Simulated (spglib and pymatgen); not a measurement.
Film: HoCd, Pm-3m (No. 221), a = b = c = 3.7049 Å, α = β = γ = 90.00°.

Substrate: Ge, Fd-3m, origin choice 1 (No. 227), a = b = c = 5.6749 Å, α = β = γ = 90.00°; face (111).

**Question.** How well do low-index faces of HoCd match Ge (111)? Give a small common cell within about 3 % in length and 1 % in angle.

**Answer.** One answer among several that fit: lattice matching after Zur and McGill, cells up to 250 Å², about 3 % in length and 1 % in angle, strain as put on the film; geometry alone, chemistry at the interface ignored.

```
film face  film meshes  substrate meshes  area (Å²)  side 1 (Å)  side 2 (Å)  angle (°)  strain 1 (%)  strain 2 (%)
---------  -----------  ----------------  ---------  ----------  ----------  ---------  ------------  ------------
(001)               15                15      209.2       12.04       18.39       70.9          +2.7          -0.7
(110)               10                14      195.2       10.62       18.39       90.0          +1.3          -0.7
(111)                4                 7       97.6       10.62       10.62       60.0          +1.3          +1.3
(211)             none                 –          –           –           –          –             –             –
```

Ge: Structure: Materials Project mp-32, relaxed with DFT.

Structure: Materials Project mp-170, relaxed with DFT. (spglib and pymatgen; tolerance 0.01 Å.)
